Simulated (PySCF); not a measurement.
Gas-phase reaction: HCHO (formaldehyde) + O ⇌ HCOOH

Method: PySCF energies plus ideal-gas RRHO corrections (1 bar). Table values come from the NASA 1993 polynomials. † marks an energy on the PBE0/def2-TZVP geometry and frequencies. MP2 freezes the core. Open shells (unrestricted): O (multiplicity 3, electronic degeneracy 9); the rest are closed-shell singlets. Spin-orbit splitting is ignored; it lowers the true energy and changes the entropy of O. MP2 isn't extrapolated to the basis-set limit; its ΔH°(298 K) is -512.7 kJ in def2-SVP and -536.4 kJ in def2-TZVPP. The harmonic model lacks anharmonicity and excited electronic states, which grow with temperature; levels with a mode under 35 cm⁻¹ are left out. Internal rotation in HCOOH is treated as a harmonic vibration of one conformer, which makes the entropy rough.

log10 K (1 bar standard state):

```tsv
T (K)	table	BLYP/def2-TZVP†	M06-2X/def2-TZVP†	MP2/def2-SVP†
600	38.3	38.3	38.5	37.6
800	27.0	26.9	27.1	26.4
1200	15.7	15.6	15.7	15.2
1600	10.0	9.9	10.0	9.7
2000	6.7	6.5	6.5	6.3
```
Ten kJ in ΔG° is worth 0.87 decades in K at 600 K and 0.26 at 2000 K.
